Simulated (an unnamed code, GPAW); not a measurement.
# Ballistic transport through a Fe chain with two Ti atoms in line, from relaxation to T(E), part 2 of 4

Wanted: T(E) of a Fe chain with two Ti atoms in line at a relaxed geometry in two programs, beside the unrelaxed structure.

GPAW 26.7.0 and the unnamed code; unnamed-code plane waves; relaxation of the junction with the lead ends held; PAW set soft_1 (the session's first sound run).

So far. Step 2 (Relaxation): The relaxation lowered the energy of the cell by 4.10 eV.

## (3) Plane-wave reference (PBE)

A plane-wave run comes first: its basis does not favour the atoms, so it serves as the reference for the orbital bases.

This step: unnamed-code plane waves; Landauer transmission by layers, zero bias; PAW set soft_1 (unnamed code).

File input.yaml:

```yaml
crystal:
  lattice:
    - [9.0, 0.0, 0.0]
    - [0.0, 9.0, 0.0]
    - [0.0, 0.0, 31.6678]
  atoms:
    - { symbol: Fe, position: [0.5, 0.5, 0.0356829335], spin: 3.0 }
    - { symbol: Fe, position: [0.5, 0.5, 0.1070488004], spin: 3.0 }
    - { symbol: Fe, position: [0.5, 0.5, 0.1784146673], spin: 3.0 }
    - { symbol: Fe, position: [0.5, 0.5, 0.2497805342], spin: 3.0 }
    - { symbol: Fe, position: [0.4405431442, 0.3727555322, 0.3050072152], spin: 3.0 }
    - { symbol: Fe, position: [0.4586545159, 0.4133845176, 0.3866967363], spin: 3.0 }
    - { symbol: Ti, position: [0.4609371049, 0.4193644556, 0.4381732807] }
    - { symbol: Ti, position: [0.4650082163, 0.4305870124, 0.5474061921] }
    - { symbol: Fe, position: [0.4667131792, 0.4356381518, 0.5989068709], spin: 3.0 }
    - { symbol: Fe, position: [0.4717379085, 0.4479553854, 0.6823053154], spin: 3.0 }
    - { symbol: Fe, position: [0.5, 0.5, 0.7502194658], spin: 3.0 }
    - { symbol: Fe, position: [0.5, 0.5, 0.8215853327], spin: 3.0 }
    - { symbol: Fe, position: [0.5, 0.5, 0.8929511996], spin: 3.0 }
    - { symbol: Fe, position: [0.5, 0.5, 0.9643170665], spin: 3.0 }
magnetization:
  spin_polarized: true
kpoints:
  mp_grid: { grid: [1, 1, 3] }
hamiltonian:
  xc: pbe
  pseudopotentials: { kind: paw, paw: { folder: soft_1 } }
scf:
  occupations: { method: fermi_dirac, width: 0.1 }
output:
  transmission:
    leads: [[0, 1]]
    e_range: [-2, 2]
    de: 0.025
    kmesh: [1, 1]
    reduced_basis: true
  write_potential: true
  write_density: true
  volumetric_format: npy
  elf: true
```

The run is started by

```sh
> dft run input.yaml --threads 4 --pin off --max-ram 8192MiB --backend cpu --events-out ev --progress --plain --runs-dir out
```

Numbers of over 12 decimals in the logs are rounded to 6 here.

What it wrote:

```text
[...]
Crystal: 14 atoms, lattice volume = 2565.092 Å³
Basis set: ecut = 420 eV, 50093 PW (Γ)
Bands: 152, of which v1, the nominal top of the filled ones, is band 108 counted from 1 (107 counted from 0)
Symmetry: 1 space group operations
[...]
k-points: 2 of 3 (time reversal used)
[...]
Starting moments: Σ|m| = 36 μB on 12 of 14 sites
[...]
SCF iter   1: F=—  HF=-58715.945799 eV  |F-HF|=—  |Δ(HF+E_count)|=         —  Δρ=3.32e-2 (↑3.32e-2 ↓3.17e-2)  dr2=6.08e1  dr2_m=1.76e1  M=35.847 μB ∫|m|=36.669 μB  β_m=0.30  ethr=3.10e-3  ⟨swp⟩=9.8  Hψ=2817  notcnv=0  defer=1
[...]
SCF iter  47: F=-58723.895238 eV  HF=-58723.895238 eV  |F-HF|=7.30e-8  |Δ(HF+E_count)|=   5.16e-9  Δρ=9.78e-7 (↑6.25e-7 ↓9.78e-7)  dr2=7.70e-8  dr2_m=2.81e-9  M=32.781 μB ∫|m|=33.528 μB  ethr=1.48e-11  ⟨swp⟩=12.2  Hψ=2554  notcnv=0
SCF 1 converged in 47 iterations: F = -58723.895238 eV  dr2 = 7.70e-8
[...]
transmission: 80 of 480 steps passed
transmission: 120 of 480 steps passed
[...]
transmission: 480 of 480 steps passed
Starting moments: Σ|m| = 52 μB on 14 of 14 sites
SCF iter   1: F=—  HF=-58734.337932 eV  |F-HF|=—  |Δ(HF+E_count)|=         —  Δρ=7.26e-2 (↑1.89e-2 ↓7.26e-2)  dr2=1.29e2  dr2_m=4.39e1  M=34.445 μB ∫|m|=34.547 μB  β_m=0.30  ethr=3.10e-3  ⟨swp⟩=10.0  Hψ=2961  notcnv=0
[...]
SCF iter  10: F=—  HF=-58723.795484 eV  |F-HF|=—  |Δ(HF+E_count)|=   4.15e-2  Δρ=3.49e-3 (↑3.07e-3 ↓3.49e-3)  dr2=1.31e-1  dr2_m=2.41e-1  M=32.969 μB ∫|m|=34.814 μB  β_m=0.30  ethr=1.31e-4  ⟨swp⟩=3.2  Hψ=725  notcnv=0  defer=10
[...]
spin-set hold released at iteration 10 (site moments contracting): the magnetisation degrees of freedom join the quasi-Newton model from the next iteration; the mixer history was flushed
SCF iter  11: F=—  HF=-58723.829832 eV  |F-HF|=—  |Δ(HF+E_count)|=   3.43e-2  Δρ=3.90e-3 (↑2.09e-3 ↓3.90e-3)  dr2=3.63e-1  dr2_m=1.77e-1  M=32.938 μB ∫|m|=34.674 μB  β_m=0.65  ethr=6.06e-5  ⟨swp⟩=3.0  Hψ=985  notcnv=0  defer=10
[...]
SCF iter   4: F=—  HF=-58723.895239 eV  |F-HF|=—  |Δ(HF+E_count)|=   8.12e-6  Δρ=2.57e-5 (↑1.01e-5 ↓2.57e-5)  dr2=9.67e-5  dr2_m=2.30e-6  M=32.781 μB ∫|m|=33.528 μB  β_m=0.23  ethr=3.57e-11  ⟨swp⟩=1.0  Hψ=2162  notcnv=0
[...]
WARN: The output density's exchange-correlation potential varies sharply where the density is thin. Do not read a vacuum level from v_tot or v_xc, or from such a field of the output density. On a cell that repeats whose density bears no net charge and no dipole along the vacuum's axis use v_es (v_loc + v_h of the components); under efield.dipole_correction with no amplitude use v_es + v_field, which holds any externa [...]
SCF converged after 47 iterations
the last check of whether an eigenvalue changes by more than its tolerance under the output density was not made (no_room)
Magnetization: 32.7815 μB (124.3907 up, 91.6093 down)
Absolute magnetization: 33.5301 μB (∫|ρ↑−ρ↓|, with the PAW one-centre terms)
[...]
Per-site moments (μB) at R_I (Å): [(2.952682, 0.932250), (2.962141, 0.932250), (2.941129, 0.932250), (2.795438, 0.890131), (2.839465, 0.890131), (-0.038011, 0.672856), (0.023105, 0.672856), (0.00815869, 0.673043), (-0.014115, 0.673043), (2.950593, 0.913999), (2.911865, 0.913999), (2.940808, 0.932250), (2.963565, 0.932250), (2.951296, 0.932250)]
Free energy (F): -58723.895238 eV
[...]
Internal energy: -58723.133778 eV  (E = F + TS)
E sigma→0 (E₀):  -58723.514508 eV
Entropy (-TS):   -0.761459 eV (-54.390 meV/atom)
Fermi energy:    -2.302281 eV
[...]
--- Band table (eV) ---
  k-point 0 ↑: bands = [... 104 lower, -4.2697, -4.1929, -4.1671, -4.1106, -3.8561, -3.8417, -3.7858, -3.7454, ... 40 higher]
  k-point 1 ↑: bands = [... 104 lower, -4.2372, -4.1920, -4.1558, -4.1101, -3.8976, -3.8567, -3.8181, -3.7739, ... 40 higher]
  k-point 0 ↓: bands = [... 104 lower, -1.7921, -1.7870, -1.7102, -1.6808, -1.6520, -1.6041, -1.5826, -1.5193, ... 40 higher]
  k-point 1 ↓: bands = [... 104 lower, -1.7902, -1.7720, -1.7096, -1.6809, -1.6168, -1.6040, -1.5816, -1.5195, ... 40 higher]
--- Transmission ---
  basis      : 717 plane waves across, 40 finite elements along
  points     : 1, standing for a mesh of 1 x 1
  filling    : by the input's occupations and mesh, since the crystals that have channels conduct as metals do. If one of these is a semiconductor, that mesh has misplaced its level
  energies   : 161 from -2.000000 to 2.000000 eV about the Fermi level, 0.025000 eV apart; the leads are filled to 0.000000 eV, and channels, transmission and decay are at 0.000000 eV
  crystal 0  : Fe1, at the sites [0, 1], period 2.2600 Å, over 18.08 Å; its Hamiltonian steps by up to 28.0 meV: too much for a lead, lay more layers or, if its atoms are ordered, name the step of that order
    offset         : up to 0.0000 Å between an atom of the period and one for which it stands
    filled         : 19.3 meV under the level at which it is neutral
    channels       : 1.000000e0 up, 5.000000e0 down
    conductance    : 2.8567e14 S/m² at 300 K; may be off by some 0.0 % by where its bands' edges are placed, 0.0 % from the distance to neutral
  junction   : crystal 0 to crystal 0, 0.70 to 30.11 Å
    transmission   : 4.503818e-1 up, 6.198240e-1 down
    error estimate : 7.761209e-6 up, 7.565393e-5 down from the reduction of the transverse basis, at the most 3.938791e-3 at 0.175000 eV
    conductance    : 5.1053e13 S/m² at 300 K (5.1339e13 on every other energy)
    error estimate : 0.6 % from the energy spacing and 0.0 % from band edges of the leads and from resonances (wavevectors taken as independent; lower de), 0.0 % from the reduction of the transverse basis, 5.9 % from the steps of its leads' Hamiltonians or their offsets (lay more layers), 1.9 % from the distance to neutral
    resistance     : 1.3703e-2 Ω µm² beyond half of each lead's own
```

Wall time 22 min (4 threads of Arm Neoverse V1, shared host); peak memory 5.9 GiB; 61 min of CPU time.

Numbers from this step:

```yaml
free_energy: -58723.8952 eV
lead_level: 0 eV from the Fermi level
transmission_at_the_fermi_level_spin_up: 0.4504
transmission_at_the_fermi_level_spin_down: 0.6198
lead_channels_spin_up: 1
lead_channels_spin_down: 5
step_of_the_potential_along_the_lead: 28 meV
offset_of_the_lead: 0 Å
filling_of_the_lead_less_its_bulk_value_in_size: 19.3 meV
conductance: 0.5337 G₀
```

Each spin. The transmission, zone mean by energy, zero at the Fermi level:

| energy (eV) | T, spin up | T, spin down |
| --- | --- | --- |
| -2.000 | 0.0813 | 0.131 |
| -1.800 | 0.159 | 0.344 |
| -1.600 | 0.328 | 0.606 |
| -1.400 | 0.647 | 0.785 |
| -1.200 | 0.826 | 0.853 |
| -1.050 | 0.994 | 0.875 |
| -1.000 | 0.973 | 0.873 |
| -0.800 | 0.868 | 0.808 |
| -0.600 | 0.668 | 0.952 |
| -0.425 | 0.550 | 0.992 |
| -0.400 | 0.538 | 0.535 |
| -0.200 | 0.472 | 0.781 |
| 0.000 | 0.450 | 0.620 |
| 0.200 | 0.465 | 0.502 |
| 0.400 | 0.515 | 0.436 |
| 0.600 | 0.616 | 0.391 |
| 0.800 | 0.814 | 0.328 |
| 0.950 | 0.986 | 0.281 |
| 1.000 | 0.908 | 0.254 |
| 1.200 | 0.00777 | 0.367 |
| 1.400 | 0.409 | 0.485 |
| 1.600 | 0.650 | 1.14 |
| 1.625 | 1.79 | 1.83 |
| 1.800 | 0.733 | 0.207 |
| 2.000 | 0.925 | 0.842 |

Each spin. Table of open channels, zone mean by energy, zero at the Fermi level:

| energy (eV) | channels, spin up | channels, spin down |
| --- | --- | --- |
| -2.000 | 2 | 1 |
| -1.900 | 4 | 1 |
| -1.800 | 4 | 1 |
| -1.700 | 4 | 1 |
| -1.600 | 4 | 1 |
| -1.500 | 4 | 1 |
| -1.400 | 4 | 1 |
| -1.300 | 4 | 1 |
| -1.200 | 4 | 3 |
| -1.100 | 3 | 3 |
| -1.000 | 3 | 3 |
| -0.900 | 1 | 3 |
| -0.800 | 1 | 3 |
| -0.700 | 1 | 3 |
| -0.600 | 1 | 4 |
| -0.500 | 1 | 4 |
| -0.400 | 1 | 2 |
| -0.300 | 1 | 4 |
| -0.200 | 1 | 4 |
| -0.100 | 1 | 5 |
| 0.000 | 1 | 5 |
| 0.100 | 1 | 5 |
| 0.200 | 1 | 6 |
| 0.300 | 1 | 6 |
| 0.400 | 1 | 6 |
| 0.500 | 1 | 6 |
| 0.600 | 1 | 6 |
| 0.700 | 1 | 6 |
| 0.800 | 1 | 5 |
| 0.900 | 1 | 5 |
| 1.000 | 1 | 4 |
| 1.100 | 1 | 4 |
| 1.200 | 1 | 4 |
| 1.300 | 3 | 4 |
| 1.400 | 3 | 4 |
| 1.500 | 3 | 4 |
| 1.600 | 3 | 4 |
| 1.700 | 3 | 4 |
| 1.800 | 3 | 2 |
| 1.900 | 3 | 3 |
| 2.000 | 3 | 3 |

At 0.0000 eV from the Fermi level; k in fractions of b1, b2; points that symmetry leaves. k resolved, by row:

| spin | k1 | k2 | weight | t_junction_0 | channels_crystal_0 |
| --- | --- | --- | --- | --- | --- |
| up | 0 | 0 | 1 | 0.4504 | 1 |
| dn | 0 | 0 | 1 | 0.6198 | 5 |

Crystal 0, spin up, k parallel (0, 0); distinct values, listed up to 1.5 1/Å. The Im kz of the slowest decaying states by energy, zero at the Fermi level:

| energy (eV) | decay 1 (Å⁻¹) | decay 2 (Å⁻¹) | decay 3 (Å⁻¹) | decay 4 (Å⁻¹) |
| --- | --- | --- | --- | --- |
| -2.000 | 9.2e-4 | 0.751 | 0.849 | 1.15 |
| -1.800 | 0.853 | 0.933 | 1.13 | 1.13 |
| -1.600 | 0.934 | 1.00 | 1.11 | 1.12 |
| -1.400 | 1.00 | 1.06 | 1.10 | 1.10 |
| -1.200 | 1.06 | 1.08 | 1.08 | 1.11 |
| -1.000 | 0.189 | 1.06 | 1.06 | 1.10 |
| -0.800 | 0.149 | 0.161 | 0.314 | 1.04 |
| -0.600 | 0.213 | 0.220 | 0.398 | 1.02 |
| -0.400 | 0.249 | 0.254 | 0.464 | 1.00 |
| -0.200 | 0.270 | 0.274 | 0.519 | 0.988 |
| 0.000 | 0.280 | 0.283 | 0.565 | 0.966 |
| 0.200 | 0.279 | 0.282 | 0.606 | 0.938 |
| 0.400 | 0.269 | 0.271 | 0.642 | 0.908 |
| 0.600 | 0.248 | 0.250 | 0.675 | 0.878 |
| 0.800 | 0.214 | 0.215 | 0.705 | 0.847 |
| 1.000 | 0.160 | 0.162 | 0.732 | 0.814 |
| 1.200 | 0.0399 | 0.0424 | 0.756 | 0.780 |
| 1.400 | 0.744 | 0.779 | 0.881 | 0.883 |
| 1.600 | 0.707 | 0.801 | 0.865 | 0.869 |
| 1.800 | 0.667 | 0.821 | 0.833 | 0.857 |
| 2.000 | 0.625 | 0.800 | 0.839 | 0.843 |

Crystal 0, spin up, k parallel (0, 0). Table of Re kz of states that move upwards by energy, zero at the Fermi level:

| energy (eV) | channel 1 (Å⁻¹) | channel 2 (Å⁻¹) | channel 3 (Å⁻¹) | channel 4 (Å⁻¹) |
| --- | --- | --- | --- | --- |
| -2.0000 | -0.507 | 0.840 | - | - |
| -1.7500 | -0.423 | -0.415 | 0.600 | 0.922 |
| -1.5000 | -0.331 | -0.323 | 0.669 | 1.03 |
| -1.2500 | -0.230 | -0.219 | 0.724 | 1.17 |
| -1.0000 | -0.0835 | -0.0541 | 0.772 | - |
| -0.7500 | 0.814 | - | - | - |
| -0.5000 | 0.852 | - | - | - |
| -0.2500 | 0.887 | - | - | - |
| 0.0000 | 0.921 | - | - | - |
| 0.2500 | 0.953 | - | - | - |
| 0.5000 | 0.984 | - | - | - |
| 0.7500 | 1.01 | - | - | - |
| 1.0000 | 1.04 | - | - | - |
| 1.2500 | 0.0697 | 0.0709 | 1.07 | - |
| 1.5000 | 0.203 | 0.203 | 1.10 | - |
| 1.7500 | 0.287 | 0.287 | 1.13 | - |
| 2.0000 | 0.357 | 0.357 | 1.16 | - |

Crystal 0, spin dn, k parallel (0, 0); distinct values, listed up to 1.5 1/Å. Table of Im kz of the slowest decaying states by energy, zero at the Fermi level:

| energy (eV) | decay 1 (Å⁻¹) | decay 2 (Å⁻¹) | decay 3 (Å⁻¹) | decay 4 (Å⁻¹) |
| --- | --- | --- | --- | --- |
| -2.000 | 0.540 | 0.543 | 0.676 | 1.08 |
| -1.800 | 0.464 | 0.467 | 0.627 | 1.04 |
| -1.600 | 0.369 | 0.373 | 0.572 | 0.991 |
| -1.400 | 0.235 | 0.241 | 0.511 | 0.939 |
| -1.200 | 0.440 | 0.881 | 0.951 | 1.05 |
| -1.000 | 0.352 | 0.814 | 0.894 | 1.03 |
| -0.800 | 0.229 | 0.735 | 0.829 | 1.00 |
| -0.600 | 0.637 | 0.753 | 0.977 | 0.979 |
| -0.400 | 0.00154 | 0.508 | 0.660 | 0.951 |
| -0.200 | 0.302 | 0.541 | 0.925 | 0.926 |
| 0.000 | 0.365 | 0.897 | 0.899 | 0.982 |
| 0.200 | 0.870 | 0.871 | 0.953 | 1.10 |
| 0.400 | 0.842 | 0.844 | 0.924 | 1.07 |
| 0.600 | 0.814 | 0.816 | 0.894 | 1.04 |
| 0.800 | 0.260 | 0.786 | 0.788 | 0.863 |
| 1.000 | 0.0921 | 0.482 | 0.759 | 0.761 |
| 1.200 | 0.422 | 0.614 | 0.732 | 0.734 |
| 1.400 | 0.571 | 0.708 | 0.710 | 0.712 |
| 1.600 | 0.677 | 0.685 | 0.688 | 0.725 |
| 1.800 | 0.0133 | 0.0168 | 0.666 | 0.669 |
| 2.000 | 0.199 | 0.645 | 0.652 | 0.654 |

Crystal 0, spin dn, k parallel (0, 0). Table of Re kz of states that move upwards by energy, zero at the Fermi level:

| energy (eV) | channel 1 (Å⁻¹) | channel 2 (Å⁻¹) | channel 3 (Å⁻¹) | channel 4 (Å⁻¹) | channel 5 (Å⁻¹) | channel 6 (Å⁻¹) |
| --- | --- | --- | --- | --- | --- | --- |
| -2.0000 | 0.508 | - | - | - | - | - |
| -1.7500 | 0.555 | - | - | - | - | - |
| -1.5000 | 0.598 | - | - | - | - | - |
| -1.2500 | -1.32 | -1.30 | 0.639 | - | - | - |
| -1.0000 | -1.06 | -1.05 | 0.678 | - | - | - |
| -0.7500 | -0.916 | -0.913 | 0.716 | - | - | - |
| -0.5000 | -0.805 | -0.802 | 0.243 | 0.752 | - | - |
| -0.2500 | -0.707 | -0.704 | 0.396 | 0.787 | - | - |
| 0.0000 | -0.616 | -0.614 | 0.318 | 0.510 | 0.821 | - |
| 0.2500 | -0.530 | -0.528 | 0.315 | 0.606 | 0.631 | 0.855 |
| 0.5000 | -0.446 | -0.444 | 0.624 | 0.697 | 0.888 | 0.906 |
| 0.7500 | -0.363 | -0.361 | 0.783 | 0.893 | 0.921 | - |
| 1.0000 | -0.279 | -0.277 | 0.868 | 0.956 | - | - |
| 1.2500 | -0.193 | -0.192 | 0.948 | 1.00 | - | - |
| 1.5000 | -0.105 | -0.104 | 1.000 | 1.09 | - | - |
| 1.7500 | -0.00899 | -0.00324 | 1.04 | 1.24 | - | - |
| 2.0000 | 0.0699 | 0.0713 | 1.07 | - | - | - |

The electrostatic potential energy of an electron (with the applied field's), less the Fermi level, planar mean oscillates, so the rows of the table below give means over windows of 2.2 Å about each position, cut where the curve ends. Its maxima inside the range that stand out by 2 % of the span (Å: eV): 2.2: 3.71, 4.5: 3.68, 6.7: 3.65, 8.8: 3.00, 11.0: 3.59, 13.0: 2.61, 15.5: 3.31, 18.2: 2.65, 20.2: 3.66, 22.7: 3.59, 24.9: 3.69, 27.1: 3.71, 29.5: 3.72. Its minima: 1.2: 2.18, 3.4: 2.18, 5.7: 2.12, 7.9: 2.07, 9.7: 1.94, 12.3: 2.01, 13.9: 1.60, 17.3: 1.61, 18.9: 2.05, 21.6: 2.02, 23.8: 2.18, 25.9: 2.16, 28.3: 2.19, 30.5: 2.18.

Electrostatic potential energy of an electron (with the applied field's), less the Fermi level, planar mean against z; means over each step:

| z (Å) | electrostatic potential energy of an electron (with the applied field's), less the Fermi level, planar mean (eV) |
| --- | --- |
| 1.10 | 2.94 |
| 3.30 | 2.94 |
| 5.50 | 2.89 |
| 7.70 | 2.79 |
| 9.90 | 2.69 |
| 12.10 | 2.61 |
| 14.30 | 2.30 |
| 16.50 | 2.53 |
| 18.70 | 2.40 |
| 20.90 | 2.94 |
| 23.10 | 2.87 |
| 25.30 | 2.95 |
| 27.50 | 2.98 |
| 29.70 | 2.99 |

The valence density, planar mean (density) oscillates, so the rows of the table below give means over windows of 1 Å about each position, cut where the curve ends. Its maxima inside the range that stand out by 2 % of the span (Å: e/Å³): 1.2: 0.228, 3.4: 0.230, 5.7: 0.224, 7.9: 0.234, 9.7: 0.233, 12.3: 0.235, 13.9: 0.138, 17.3: 0.138, 18.9: 0.237, 21.6: 0.226, 23.8: 0.232, 25.9: 0.224, 28.3: 0.230, 30.5: 0.228. Its minima: 2.2: 0.0178, 4.5: 0.0177, 6.7: 0.0178, 8.8: 0.0298, 11.0: 0.0122, 13.0: 0.0421, 15.5: 0.00763, 18.2: 0.0422, 20.2: 0.0117, 22.7: 0.0201, 24.9: 0.0175, 27.1: 0.0177, 29.5: 0.0178.

Table of valence density, planar mean by z; means over each step:

| z (Å) | density (e/Å³) | rho spin (e/Å³) |
| --- | --- | --- |
| 0 | 0.0240 | 0.00265 |
| 1 | 0.154 | 0.0348 |
| 2 | 0.0358 | 0.00486 |
| 3 | 0.119 | 0.0259 |
| 4 | 0.0742 | 0.0148 |
| 5 | 0.0672 | 0.0128 |
| 6 | 0.125 | 0.0279 |
| 7 | 0.0323 | 0.00454 |
| 8 | 0.161 | 0.0331 |
| 9 | 0.0740 | 0.0128 |
| 10 | 0.127 | 0.0277 |
| 11 | 0.0148 | 6.6e-4 |
| 12 | 0.144 | -7.8e-4 |
| 13 | 0.0747 | -6.5e-5 |
| 14 | 0.104 | 4.2e-4 |
| 15 | 0.0130 | 6.0e-5 |
| 16 | 0.00933 | -8.0e-5 |
| 17 | 0.0862 | 6.4e-5 |
| 18 | 0.0703 | 6.0e-6 |
| 19 | 0.165 | -3.4e-4 |
| 20 | 0.0184 | 9.9e-5 |
| 21 | 0.0728 | 0.0162 |
| 22 | 0.118 | 0.0252 |
| 23 | 0.0510 | 0.00757 |
| 24 | 0.143 | 0.0315 |
| 25 | 0.0253 | 0.00299 |
| 26 | 0.159 | 0.0360 |
| 27 | 0.0277 | 0.00320 |
| 28 | 0.137 | 0.0307 |
| 29 | 0.0549 | 0.00977 |
| 30 | 0.0886 | 0.0182 |
| 31 | 0.104 | 0.0225 |

Spin density in the cb plane at fractional x = 0.459, with atoms of Fe and Ti within 0.2 Å of it.

Ten even steps from '0' (-0.1 e/Å³) to '9' (4.0 e/Å³), each cell a mean:
```
00000000000000000000000000000000000000000000
00000000000000000000000000000000000000000000
00000000000000000000000000000000000000000000
00000000000000000000000000000000000000000000
00000000000000000000000000000000000000000000
00000000000000000000000000000000000000000000
00000000000000000000000000000000000000000000
00000000000000000000000000000000000000000000
00000000000000000000000000000000000000000000
00000000000000000000000000000000000000000000
02210001210000000000000000000000000000000000
15610004620000000000000000000000000000000000
03410003410000000000000000000000000000000000
01100000100023100000000000000000000000000000
00000000000179300000000000000000000000000000
00000000000167200000000000000000000000000000
00000000000011000000000000000000000000000000
00000000000000000000000000000000000000000000
00000000000000000000000000000000000000000000
00000000000000000000000000000000000000000000
00000000000000000000000000000000000000000000
00000000000000000000000000000000000000000000
00000000000000000000000000000000000000000000
00000000000000000000000000000000000000000000
```
Columns run along c (16.0 Å, from fractional 0.16 to 0.67 of the cell), rows up along b (9.0 Å). Atoms in or near the plane, at fractional coordinates: Fe at (0.31, 0.37), Fe at (0.39, 0.41), Ti at (0.44, 0.42), Ti at (0.55, 0.43), Fe at (0.60, 0.44).

Valence density in the cb plane at fractional x = 0.459, with atoms of Fe and Ti within 0.2 Å of it. It is the smooth field of the valence electrons, not physical close to the nuclei.

Values in e/Å³, 13 rows by 16 columns, each cell a mean:
```
 0  0  0  0  0  0  0  0  0  0  0  0  0  0  0  0
 0  0  0  0  0  0  0  0  0  0  0  0  0  0  0  0
 0  0  0  0  0  0  0  0  0  0  0  0  0  0  0  0
 0  0  0  0  0  0  0  0  0  0  0  0  0  0  0  0
 0  0  0  0  0  0  0  0  0  0  0  0  0  0  0  0
 2  1  1  2  0  0  0  0  0  0  0  0  0  0  0  0
 7  2  4  5  0  0  0  3  2  2  0  0  4  3  6  0
 1  0  1  1  8  3  2 17  5  5  0  1  8  6 11  0
 0  0  0  0  8  3  0  3  1  1  0  0  1  1  1  0
 0  0  0  0  0  0  0  0  0  0  0  0  0  0  0  0
 0  0  0  0  0  0  0  0  0  0  0  0  0  0  0  0
 0  0  0  0  0  0  0  0  0  0  0  0  0  0  0  0
 0  0  0  0  0  0  0  0  0  0  0  0  0  0  0  0
```
Columns run along c (16.0 Å, from fractional 0.16 to 0.67 of the cell), rows up along b (9.0 Å). Atoms in or near the plane, at fractional coordinates: Fe at (0.31, 0.37), Fe at (0.39, 0.41), Ti at (0.44, 0.42), Ti at (0.55, 0.43), Fe at (0.60, 0.44).

ELF in the cb plane at fractional x = 0.459, with atoms of Fe and Ti within 0.2 Å of it. It is the smooth field of the valence electrons, not physical close to the nuclei.

Values, 13 rows by 16 columns, each cell a mean:
```
0.00 0.00 0.00 0.00 0.00 0.00 0.00 0.00 0.01 0.01 0.03 0.02 0.01 0.01 0.00 0.00
0.01 0.01 0.02 0.01 0.00 0.00 0.00 0.00 0.01 0.02 0.04 0.03 0.01 0.01 0.00 0.00
0.06 0.07 0.09 0.06 0.02 0.01 0.01 0.02 0.03 0.05 0.11 0.07 0.04 0.05 0.03 0.01
0.17 0.23 0.23 0.16 0.09 0.03 0.03 0.11 0.13 0.12 0.32 0.18 0.12 0.19 0.10 0.08
0.20 0.31 0.26 0.19 0.23 0.13 0.12 0.27 0.29 0.17 0.59 0.31 0.18 0.39 0.19 0.27
0.28 0.27 0.26 0.26 0.35 0.30 0.20 0.28 0.29 0.10 0.64 0.27 0.14 0.36 0.16 0.38
0.46 0.31 0.36 0.39 0.28 0.30 0.24 0.33 0.41 0.43 0.53 0.31 0.60 0.35 0.38 0.30
0.22 0.29 0.23 0.26 0.46 0.32 0.33 0.67 0.49 0.59 0.49 0.37 0.67 0.41 0.53 0.27
0.21 0.31 0.33 0.31 0.48 0.31 0.27 0.32 0.36 0.34 0.53 0.28 0.34 0.31 0.18 0.35
0.12 0.16 0.24 0.25 0.18 0.22 0.30 0.27 0.34 0.09 0.60 0.36 0.13 0.43 0.20 0.32
0.03 0.04 0.09 0.14 0.18 0.23 0.22 0.25 0.31 0.14 0.47 0.33 0.15 0.30 0.16 0.13
0.01 0.01 0.02 0.05 0.09 0.11 0.08 0.10 0.11 0.08 0.20 0.15 0.07 0.10 0.06 0.03
0.00 0.00 0.00 0.01 0.02 0.02 0.02 0.02 0.03 0.03 0.06 0.05 0.02 0.02 0.01 0.01
```
Columns run along c (16.0 Å, from fractional 0.16 to 0.67 of the cell), rows up along b (9.0 Å). Atoms in or near the plane, at fractional coordinates: Fe at (0.31, 0.37), Fe at (0.39, 0.41), Ti at (0.44, 0.42), Ti at (0.55, 0.43), Fe at (0.60, 0.44).

The largest of the program's own error estimates on the conductance is 5.9 %. T at the Fermi level is 0.535; the potential still steps by 28 meV from one lead period to the next, more than the program accepts for a lead, so the cell is too short for a firm reference, and the program's own error estimates apply.

(Part 2 of 4 ends here.)

[Logs are printed without paths, hosts, clocks, repeated set-up lines and the standing remarks that a program may print on its own settings, such as how far it seeks lower states.]

[Hosts, paths, dates, database ids (printed as entryN), source tags and the programs' standing remarks are cut or masked in the printed files.]
